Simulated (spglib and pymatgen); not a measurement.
```cif
data_Nd4O12Sc4
_chemical_formula_sum 'Nd4 Sc4 O12'
_space_group_name_H-M_alt 'Pnma'
_space_group_IT_number 62
_space_group_name_Hall '-P 2ac 2n'
_cell_length_a 5.80995
_cell_length_b 8.02979
_cell_length_c 5.58039
_cell_angle_alpha 90.000
_cell_angle_beta 90.000
_cell_angle_gamma 90.000
loop_
_space_group_symop_operation_xyz
  'x, y, z'
  '-x, -y, -z'
  '-x+1/2, -y, z+1/2'
  'x+1/2, y, -z+1/2'
  'x+1/2, -y+1/2, -z+1/2'
  '-x+1/2, y+1/2, z+1/2'
  '-x, y+1/2, -z'
  'x, -y+1/2, z'
loop_
_atom_site_label
_atom_site_type_symbol
_atom_site_symmetry_multiplicity
_atom_site_Wyckoff_symbol
_atom_site_fract_x
_atom_site_fract_y
_atom_site_fract_z
_atom_site_occupancy
Nd1 Nd 4 c 0.44341 0.25000 0.48462 1
Sc1 Sc 4 b 0.00000 0.00000 0.50000 1
O1 O 4 c 0.04121 0.25000 0.60982 1
O2 O 8 d 0.19928 0.05775 0.19794 1
```

With the formal charges Nd +3, Sc +3, O -2, give the electrostatic site potentials and the Ewald energy per formula unit.

Ewald energy -160.53 eV per NdScO3 (-15489 kJ/mol). Potentials: Nd (4c) -28.76 V, Sc (4b) -34.24 V, O (4c) 22.14 V, O (8d) 21.94 V (zero of potential: the cell average). This is the point-charge term alone, without repulsion, polarisation or covalency.

Structure: Materials Project mp-31117, relaxed with DFT. By spglib and pymatgen, symprec 0.01 Å.
